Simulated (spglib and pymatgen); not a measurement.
# Pr3Nb(Cl3O2)2: one structure

A powder of Pr₃Nb(Cl₃O₂)₂ is hexagonal.

Simulated powder pattern, Cu Kα, λ = 1.54184 Å (kinematic, ideal powder, no thermal factors, no anomalous dispersion; the 18 strongest lines at most, above 1 %, up to 2θ = 90°):

```json
[
 {"2θ (°)": "7.89", "I/Imax (%)": "66"},
 {"2θ (°)": "15.81", "I/Imax (%)": "36"},
 {"2θ (°)": "20.96", "I/Imax (%)": "100"},
 {"2θ (°)": "26.21", "I/Imax (%)": "40"},
 {"2θ (°)": "27.41", "I/Imax (%)": "65"},
 {"2θ (°)": "28.71", "I/Imax (%)": "26"},
 {"2θ (°)": "30.75", "I/Imax (%)": "77"},
 {"2θ (°)": "31.93", "I/Imax (%)": "26"},
 {"2θ (°)": "32.81", "I/Imax (%)": "21"},
 {"2θ (°)": "36.62", "I/Imax (%)": "64"},
 {"2θ (°)": "36.74", "I/Imax (%)": "82"},
 {"2θ (°)": "41.76", "I/Imax (%)": "58"},
 {"2θ (°)": "43.37", "I/Imax (%)": "26"},
 {"2θ (°)": "45.39", "I/Imax (%)": "30"},
 {"2θ (°)": "50.50", "I/Imax (%)": "20"},
 {"2θ (°)": "54.85", "I/Imax (%)": "24"},
 {"2θ (°)": "59.75", "I/Imax (%)": "37"},
 {"2θ (°)": "62.47", "I/Imax (%)": "26"}
]
```

Task: Index the lines and give the lattice centring and cell parameters.

Result: Centring P, a = 12.946 Å, b = 12.946 Å, c = 3.996 Å, α = 90.00°, β = 90.00°, γ = 120.00°. Lines: 7.89° (1 0 -1 0), 15.81° (2 0 -2 0), 20.96° (2 1 -3 0)+(1 2 -3 0), 26.21° (1 1 -2 1), 27.41° (2 0 -2 1), 28.71° (1 3 -4 0)+(3 1 -4 0), 30.75° (2 1 -3 1)+(1 2 -3 1), 31.93° (4 0 -4 0), 32.81° (3 0 -3 1), 36.62° (1 3 -4 1)+(3 1 -4 1), 36.74° (1 4 -5 0)+(4 1 -5 0), 41.76° (3 2 -5 1)+(2 3 -5 1), 43.37° (4 1 -5 1)+(1 4 -5 1), 45.39° (0002), 50.50° (2 1 -3 2)+(1 2 -3 2), 54.85° (3 4 -7 1)+(4 3 -7 1), 59.75° (1 4 -5 2)+(4 1 -5 2), 62.47° (5 3 -8 1)+(7 0 -7 1). The structure behind the pattern has space group P6₃/m (No. 176); the lines alone need not fix it.

Coordinates from mp-560873 of the Materials Project (computed, not measured). Analysis: spglib and pymatgen, 0.01 Å.
